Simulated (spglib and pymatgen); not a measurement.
## Ti₂(Ni₇B₂)₃ structure problem

Space group Fm-3m (No. 225); a = b = c = 10.385 Å, α = β = γ = 90.00°

| atom | site | symmetry | x | y | z |
|---|---|---|---|---|---|
| Ti | 8c | -43m | 0.2500 | 0.2500 | 0.2500 |
| Ni | 4a | m-3m | 0.0000 | 0.0000 | 0.0000 |
| Ni | 32f | .3m | 0.3830 | 0.3830 | 0.3830 |
| Ni | 48h | m.m2 | 0.0000 | 0.1700 | 0.1700 |
| B | 24e | 4m.m | 0.0000 | 0.0000 | 0.2693 |

Question: List the spots of the zero-order Laue zone for the beam along [010].

Answer: one of each Friedel pair, out to 0.61 1/Å (kinematic intensities, thin crystal, no double diffraction; above 0.5 % of the strongest):

```tsv
hkl	g (1/Å)	d (Å)	I (%)
202	0.272	3.672	1.2
2 0 -2	0.272	3.672	1.2
400	0.385	2.596	6.8
004	0.385	2.596	6.8
402	0.431	2.322	25
4 0 -2	0.431	2.322	25
204	0.431	2.322	25
2 0 -4	0.431	2.322	25
404	0.545	1.836	100
4 0 -4	0.545	1.836	100
600	0.578	1.731	84
006	0.578	1.731	84
602	0.609	1.642	3.0
6 0 -2	0.609	1.642	3.0
206	0.609	1.642	3.0
2 0 -6	0.609	1.642	3.0
```

Structure: Materials Project mp-1193180, relaxed with DFT. (spglib and pymatgen; tolerance 0.01 Å.)
